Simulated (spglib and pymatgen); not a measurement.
## K$_{2}$V$_{2}$CoO$_{7}$: one structure

```
CELL_PARAMETERS angstrom
      8.58614     0.00000     0.00000
      0.00000     8.58614     0.00000
      0.00000     0.00000     5.71288
ATOMIC_POSITIONS crystal
  K  0.16221 0.66221 0.50884
  K  0.66221 0.83779 0.49116
  K  0.83779 0.33779 0.50884
  K  0.33779 0.16221 0.49116
  V  0.64240 0.14240 0.95034
  V  0.14240 0.35760 0.04966
  V  0.35760 0.85760 0.95034
  V  0.85760 0.64240 0.04966
  Co 0.50000 0.50000 0.00000
  Co 0.00000 0.00000 0.00000
  O  0.00000 0.50000 0.15674
  O  0.50000 0.00000 0.84326
  O  0.14509 0.35491 0.75564
  O  0.35491 0.85491 0.24436
  O  0.85491 0.64509 0.75564
  O  0.64509 0.14509 0.24436
  O  0.32172 0.41076 0.16882
  O  0.41076 0.67828 0.83118
  O  0.67828 0.58924 0.16882
  O  0.58924 0.32172 0.83118
  O  0.82172 0.08924 0.83118
  O  0.91076 0.82172 0.16882
  O  0.17828 0.91076 0.83118
  O  0.08924 0.17828 0.16882
```

**Question.** Give it as an XYZ file.

**Answer.** 
```xyz
24
Lattice="8.5861 0.0000 0.0000 0.0000 8.5861 0.0000 0.0000 0.0000 5.7129" Properties=species:S:1:pos:R:3 pbc="T T T"
K      1.3928     5.6858     2.9069
K      5.6858     7.1934     2.8059
K      7.1934     2.9003     2.9069
K      2.9003     1.3928     2.8059
V      5.5157     1.2227     5.4292
V      1.2227     3.0704     0.2837
V      3.0704     7.3635     5.4292
V      7.3635     5.5157     0.2837
Co     4.2931     4.2931     0.0000
Co     0.0000     0.0000     0.0000
O      0.0000     4.2931     0.8954
O      4.2931     0.0000     4.8174
O      1.2458     3.0473     4.3169
O      3.0473     7.3404     1.3960
O      7.3404     5.5388     4.3169
O      5.5388     1.2458     1.3960
O      2.7623     3.5268     0.9644
O      3.5268     5.8238     4.7484
O      5.8238     5.0593     0.9644
O      5.0593     2.7623     4.7484
O      7.0554     0.7662     4.7484
O      7.8199     7.0554     0.9644
O      1.5307     7.8199     4.7484
O      0.7662     1.5307     0.9644
```

Coordinates from mp-1190373 of the Materials Project (computed, not measured). Analysis: spglib and pymatgen, 0.01 Å.
